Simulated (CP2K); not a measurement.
The C K edge of 3-isocyanothiophene was computed by TDDFT (CP2K XAS_TDP, aug-cc-pVDZ, TDA) at these levels: PBEh(45%), PBEh(45%) + GW2X and PBEh(60%). The first three lines of C1 (bonded to N) with a strength over 0.0015, energy in eV and strength:

| run | first | second | third |
| --- | --- | --- | --- |
| 1 | 285.17 (0.076) | 285.22 (0.081) | 291.92 (0.002) |
| 2 | 281.46 (0.066) | 281.63 (0.072) | 286.85 (0.002) |
| 3 | 288.55 (0.064) | 288.71 (0.070) | 293.94 (0.002) |

Q: Which run is which?

Run 1: PBEh(60%) (60 % exact exchange). Run 2: PBEh(45%) (45 % exact exchange). Run 3: PBEh(45%) + GW2X (45 % exact exchange). Self-interaction lifts the core level, so the uncorrected lines rise with the share of exact exchange. The GW2X run keeps the spacings of its parent: 0.16 eV between the first two lines in run 3, 0.17 eV in run 2. Its shift is +7.09 eV, since the Kohn–Sham level at this share of exchange lies that far above the quasiparticle level.

Wall times in the study that this comes from, which may hold more runs than are used here (CP2K, core-level spectrum, C5H3NS, 10 atoms, basis aug-cc-pVDZ), all on 2 threads of Arm Neoverse V2, shared host:

| level | runs | wall time |
| --- | --- | --- |
| PBEh(45%), all-electron | 2 | 42 to 96 s each |
| PBEh(60%), all-electron | 1 | 92 s |

[Hosts, paths, dates, database ids (printed as entryN), source tags and the programs' standing remarks are cut or masked in the printed files.]
